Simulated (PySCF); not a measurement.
Gas-phase reaction: 2 InBr + 4 BrCl = 2 InCl2 + 3 Br2

Energies from PySCF (xtb for GFN2), thermal terms from the rigid-rotor harmonic-oscillator model, ideal gas at 1 bar. † marks an energy on the PBE0/def2-TZVP geometry and frequencies; other levels use their own. MP2 and CCSD(T) freeze the core. Open shells (unrestricted): InCl2 (multiplicity 2); the rest are closed-shell singlets. GFN2 has no spin-polarisation term. In: scalar-relativistic def2 core potential, no spin-orbit coupling. Br: all electrons, no relativistic terms. InCl2: computed as isolated molecules; such fragments, hydroxides, amides, oligomers or adducts are transient or little studied in the gas. MP2 isn't extrapolated to the basis-set limit; its ΔH°(298 K) is -232.5 kJ in def2-SVP and -158.9 kJ in def2-TZVPP. CCSD(T) isn't extrapolated to the basis-set limit; its ΔH°(298 K) is -193.3 kJ in def2-SVP and -161.3 kJ in def2-TZVPP. The harmonic model lacks anharmonicity and excited electronic states, which grow with temperature; levels with a mode under 35 cm⁻¹ are left out. Soft modes under 120 cm⁻¹ make the harmonic entropy rough for InCl2.

| level | ΔE electronic, kJ | ΔH°(298 K), kJ | ΔS°(298 K), J/K | ΔG°(1000 K), kJ |
|---|---|---|---|---|
| BLYP/def2-TZVP† | -122 | -121 | -115 | -8 |
| CCSD(T)/def2-SVP† | -194 | -193 | -115 | -81 |
| CCSD(T)/def2-TZVPP† | -162 | -161 | -115 | -49 |
| GFN2-xTB | -65 | -64 | -100 | 33 |
| M06-2X/def2-TZVP† | -200 | -199 | -115 | -86 |
| MP2/def2-SVP† | -233 | -232 | -115 | -120 |
| PBE/def2-SVP | -180 | -179 | -113 | -68 |
| PBE/def2-TZVP† | -148 | -148 | -115 | -35 |
| PBE0/def2-TZVP | -172 | -171 | -115 | -59 |
| r2SCAN/def2-TZVP† | -200 | -199 | -115 | -87 |
| LDA/def2-TZVP† | -162 | -161 | -115 | -48 |
ΔH° is lowest at MP2/def2-SVP† and highest at GFN2-xTB. No reference value is set beside these.
